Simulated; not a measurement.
# LiMnO2: electronic free energy of the static lattice less the lowest against volume, fitted and tested on a withheld row

System: LiMnO2, 1 Li, 1 Mn and 2 O in the cell, space group R-3m. From the study “LiMnO2: exchange against strain, a fit and a prediction”.

Method: PBEsol with U = 4 eV on Mn d; plane-wave spin-polarised DFT, collinear, PAW, exchange couplings from one run's states; PAW set soft_1. Settings shared by all rows: cutoff 420 eV, 10×10×10 k-mesh, Fermi-Dirac occupations, smearing width 0.05 eV, search for lower states off, 10×10×10 mesh for the sums, bands up to c30, PAW set soft 1, starting moments 0 3.7 0 0 μB. The run is spin-polarised, with a total moment of 4.00 μB a cell. The program's warnings: filled band counts differ across k points.

Each row is one run; the cell is scaled evenly and the fractional positions agree within 0.0002.

The table, with one value held back (times on 4 threads of Intel Xeon Platinum 8375C at 2.90GHz (Ice Lake), shared host):

| volume (Å³/atom) | electronic free energy of the static lattice less the lowest (meV/atom) | time |
| --- | --- | --- |
| 8.544 | ? | 65 s |
| 9.0892 | 2.08 | 64 s |
| 9.3703 | 0.00 | 79 s |
| 9.6571 | 5.66 | 65 s |
| 9.9497 | 18.23 | 74 s |
| 10.248 | 36.94 | 86 s |
| 10.863 | 90.12 | 1.8 min |

**Question.** Choose a law, fit it, and give the withheld electronic free energy of the static lattice less the lowest (volume = 8.544 Å³/atom).

**Law.** Energy against volume follows the Birch–Murnaghan form, which is a polynomial in the Eulerian strain: third order, a cubic in t = (V/9.6571)^(−2/3) − 1. In symbols, E = c0 + c1 t + c2 t² + c3 t³, with electronic free energy of the static lattice less the lowest in meV/atom.

**Fit.** Least squares on 6 rows gives c0 = 5.6623, c1 = -462.71, c2 = 8970.45 and c3 = 3529.4.

| volume (Å³/atom) | t | computed | fit | computed − fit |
| --- | --- | --- | --- | --- |
| 9.0892 | 0.041232 | 2.08 | 2.082 | -0.002 |
| 9.3703 | 0.020302 | 0.00 | -0.005 | 0.005 |
| 9.6571 | 0 | 5.66 | 5.662 | -0.002 |
| 9.9497 | -0.019703 | 18.23 | 18.234 | -0.004 |
| 10.248 | -0.038819 | 36.94 | 36.936 | 0.004 |
| 10.863 | -0.075448 | 90.12 | 90.121 | -0.001 |

The slope vanishes at t = 0.02541, so the minimum lies at V = 9.6571 × (1 + t)^(−3/2) = 9.3 Å³/atom. There B = V d²E/dV² = (4/9)(1 + t)² (d²E/dt²) / V = 149 GPa.

Shape and fractional positions are held, so this modulus can lie above that of a cell free to relax.

**Prediction.** At volume = 8.544 Å³/atom, t = 0.085068, so the law predicts 33.389 meV/atom. The computed value is 33.10 meV/atom, 0.289 below the prediction. The row lies beyond the fitted rows, so this is an extrapolation. The miss is 87 times the rms residual of the fit, 0.003.

[Hosts, paths, dates, database ids (printed as entryN), source tags and the programs' standing remarks are cut or masked in the printed files.]

[Where a cell is said to come from a database of computed structures, the database is the Materials Project.]
